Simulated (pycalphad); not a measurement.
Computed with pycalphad from the COST 507 light-alloy database (1999), at 1 atm. These are 1990s assessments: newer ones move some temperatures and phases. Phase fractions are per mole of atoms.

Give the equilibrium state of Al-39.4W (at.%) at 1550 K.

AL4W, fraction 0.699, with 20.0 W at.%; bcc, fraction 0.301, with 84.4 W at.%.

Give the equilibrium state of Al-39.4W (at.%) at 1650 K.

AL2W, fraction 0.885, with 33.3 W at.%; bcc, fraction 0.115, with 86.0 W at.%.

Database names, with the compositions (at.%) that they take in these runs: AL2W: Al 67 W 33; AL4W: Al 80 W 20.
